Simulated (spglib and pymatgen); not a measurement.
# Na3In2Au: a form to analyse

Given:

```yaml
crystal:
  lattice:
    - [0.00000, 6.75855, 6.75855]
    - [6.75855, 0.00000, 6.75855]
    - [6.75855, 6.75855, 0.00000]
  atoms:
    - { symbol: Na, position: [0.95483, 0.54517, 0.54517] }
    - { symbol: Na, position: [0.29517, 0.70483, 0.29517] }
    - { symbol: Na, position: [0.54517, 0.95483, 0.95483] }
    - { symbol: Na, position: [0.70483, 0.29517, 0.70483] }
    - { symbol: Na, position: [0.54517, 0.95483, 0.54517] }
    - { symbol: Na, position: [0.29517, 0.29517, 0.70483] }
    - { symbol: Na, position: [0.95483, 0.54517, 0.95483] }
    - { symbol: Na, position: [0.70483, 0.70483, 0.29517] }
    - { symbol: Na, position: [0.54517, 0.54517, 0.95483] }
    - { symbol: Na, position: [0.70483, 0.29517, 0.29517] }
    - { symbol: Na, position: [0.95483, 0.95483, 0.54517] }
    - { symbol: Na, position: [0.29517, 0.70483, 0.70483] }
    - { symbol: In, position: [0.91678, 0.91678, 0.91678] }
    - { symbol: In, position: [0.00034, 0.33322, 0.33322] }
    - { symbol: In, position: [0.91678, 0.91678, 0.24966] }
    - { symbol: In, position: [0.33322, 0.00034, 0.33322] }
    - { symbol: In, position: [0.24966, 0.91678, 0.91678] }
    - { symbol: In, position: [0.33322, 0.33322, 0.33322] }
    - { symbol: In, position: [0.91678, 0.24966, 0.91678] }
    - { symbol: In, position: [0.33322, 0.33322, 0.00034] }
    - { symbol: Au, position: [0.12500, 0.12500, 0.62500] }
    - { symbol: Au, position: [0.12500, 0.62500, 0.12500] }
    - { symbol: Au, position: [0.12500, 0.12500, 0.12500] }
    - { symbol: Au, position: [0.62500, 0.12500, 0.12500] }
```

Q: Reduce this cell to its standard setting and name the space group.

A: Cubic, point group m-3m, Pearson symbol cF96; the primitive cell holds 24 atoms. Sites, in one of the equivalent choices of origin:

Space group Fd-3m, origin choice 1 (No. 227); a = 13.517 Å, b = 13.517 Å, c = 13.517 Å, α = 90.00°, β = 90.00°, γ = 90.00°

```json
[
 {"atom": "Na", "site": "48f", "symmetry": "2.mm", "x": "0.0000", "y": "0.0000", "z": "0.2048"},
 {"atom": "In", "site": "32e", "symmetry": ".3m", "x": "0.4168", "y": "0.4168", "z": "0.4168"},
 {"atom": "Au", "site": "16d", "symmetry": ".-3m", "x": "0.6250", "y": "0.6250", "z": "0.6250"}
]
```

Structure: Materials Project mp-542680, relaxed with DFT. Analysis: spglib and pymatgen, 0.01 Å.
